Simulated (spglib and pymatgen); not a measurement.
SrZrSe$_{3}$: orthorhombic, a = 9.0631 Å, b = 3.9930 Å, c = 14.6558 Å, α = 90.00°, β = 90.00°, γ = 90.00°.

### Question
Compute d for (0 -2 3) and (-2 0 3) and their interplanar angle.

### Answer
d(0 -2 3) = 1.848 Å, d(-2 0 3) = 3.322 Å, angle between normals 75.1°; both lie in the zone [-3 -3 -2].

### Question
Compute d for (332) and (010) and their interplanar angle.

### Answer
d(332) = 1.202 Å, d(010) = 3.993 Å, angle between normals 25.5°; both lie in the zone [-2 0 3].

### Question
Compute d for (332) and (2 -1 3) and their interplanar angle.

### Answer
d(332) = 1.202 Å, d(2 -1 3) = 2.554 Å, angle between normals 105.5°; both lie in the zone [11 -5 -9].

Coordinates from mp-541570 of the Materials Project (computed, not measured). Worked out with spglib and pymatgen to 0.01 Å.
